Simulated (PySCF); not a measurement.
Gas-phase reaction: 2 BrF + 3 GeF2 → GeBr2 + 2 GeF4

Computed with PySCF (xtb for GFN2) and rigid-rotor harmonic-oscillator thermochemistry at 1 bar. † marks an energy on the PBE0/def2-TZVP geometry and frequencies; other levels use their own. 6-31G* has spherical d functions here. All species are closed-shell singlets. Br, Ge: all electrons, no relativistic terms. The harmonic model lacks anharmonicity and excited electronic states, which grow with temperature; levels with a mode under 35 cm⁻¹ are left out. Soft modes under 120 cm⁻¹ make the harmonic entropy rough for GeBr2.

ΔH° and ΔS° at 298 K: GFN2-xTB -186 kJ, -331 J/K; HF/6-31G* -849 kJ, -350 J/K; HF/def2-TZVP† -868 kJ, -345 J/K.

### Question
With the heat capacities included, give log10 K (1 bar) at 500, 800, 1600, 1800, 2500 K from GFN2-xTB, HF/6-31G*, HF/def2-TZVP†.

### Answer
```
T (K)  GFN2-xTB  HF/6-31G*  HF/def2-TZVP†
-----  --------  ---------  -------------
500         2.2       70.5           72.7
800        -4.8       37.4           38.9
1600      -10.3       10.3           11.1
1800      -10.9        7.3            8.1
2500      -12.1        0.7            1.3
```
